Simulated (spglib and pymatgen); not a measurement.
Space group P-42₁m (No. 113); a = b = 7.1573 Å, c = 4.6749 Å, α = β = γ = 90.00°

```
atom  site  symmetry       x       y       z
----  ----  --------  ------  ------  ------
Y       2c      2.mm  0.0000  0.5000  0.2065
Ag      2a      -4..  0.0000  0.0000  0.0000
Te      4e       ..m  0.2986  0.2014  0.2813
```

### Question
Generate every atomic position in the conventional cell.

### Answer
8 atoms, in fractional coordinates:

```json
[
 {"atom": "Y", "x": "0.0000", "y": "0.5000", "z": "0.2065"},
 {"atom": "Y", "x": "0.5000", "y": "0.0000", "z": "0.7935"},
 {"atom": "Ag", "x": "0.0000", "y": "0.0000", "z": "0.0000"},
 {"atom": "Ag", "x": "0.5000", "y": "0.5000", "z": "0.0000"},
 {"atom": "Te", "x": "0.2014", "y": "0.7014", "z": "0.7187"},
 {"atom": "Te", "x": "0.2986", "y": "0.2014", "z": "0.2813"},
 {"atom": "Te", "x": "0.7014", "y": "0.7986", "z": "0.2813"},
 {"atom": "Te", "x": "0.7986", "y": "0.2986", "z": "0.7187"}
]
```

Coordinates from mp-12903 of the Materials Project (computed, not measured). (spglib and pymatgen; tolerance 0.01 Å.)
